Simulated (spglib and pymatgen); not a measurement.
Sr3GdRhO6: one structure

A powder of Sr3GdRhO6 is trigonal.

Simulated powder pattern, Cu Kα, λ = 1.54184 Å (kinematic, ideal powder, no thermal factors, no anomalous dispersion; the 18 strongest lines at most, above 1 %, up to 2θ = 90°):

```csv
2θ (°),I/Imax (%)
18.09,43
26.15,9.2
29.70,42
31.61,100
33.09,12
37.96,33
39.05,12
42.36,39
43.92,25
49.16,9.1
49.43,8.3
50.20,11
56.29,15
57.24,28
58.40,12
63.75,10
66.00,12
87.32,14
```

### Question
Index the lines and give the lattice centring and cell parameters.

### Answer
Centring R, a = 9.806 Å, b = 9.806 Å, c = 11.426 Å, α = 90.00°, β = 90.00°, γ = 120.00°. Lines: 18.09° (1 1 -2 0), 26.15° (2 0 -2 2), 29.70° (1 1 -2 3), 31.61° (3 0 -3 0), 33.09° (1 0 -1 4), 37.96° (0 2 -2 4), 39.05° (1 3 -4 1), 42.36° (2 1 -3 4), 43.92° (2 2 -4 3), 49.16° (4 1 -5 0), 49.43° (2 3 -5 2), 50.20° (1 3 -4 4), 56.29° (3 3 -6 0), 57.24° (3 2 -5 4), 58.40° (3 0 -3 6)+(0 3 -3 6), 63.75° (0 5 -5 4), 66.00° (6 0 -6 0), 87.32° (3 5 -8 4)+(7 0 -7 4). The structure behind the pattern has space group R-3c, hexagonal axes (No. 167); the lines alone need not fix it.

The structure is the DFT-relaxed one (GGA, GGA+U or r2SCAN) of Materials Project entry mp-17355. Worked out with spglib and pymatgen to 0.01 Å.
